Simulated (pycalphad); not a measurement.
Source of the numbers: pycalphad with the COST 507 light-alloy database (1999); pressure 1 atm. These are 1990s assessments: newer ones move some temperatures and phases. Kinetics are ignored, which matters at the lower temperatures.

## Mn-11.2Al (at.%): equilibrium cooling sequence

```tsv
T (°C)	phases above	phases below
1301.9	liquid	bcc + liquid
1298.8	bcc + liquid	bcc
1053.0	bcc	bcc + β-Mn
1050.8	bcc + β-Mn	β-Mn
373.4	β-Mn	α-Mn + β-Mn
```

Changes were sought between steps of 50 K, so a narrower field can be missed.
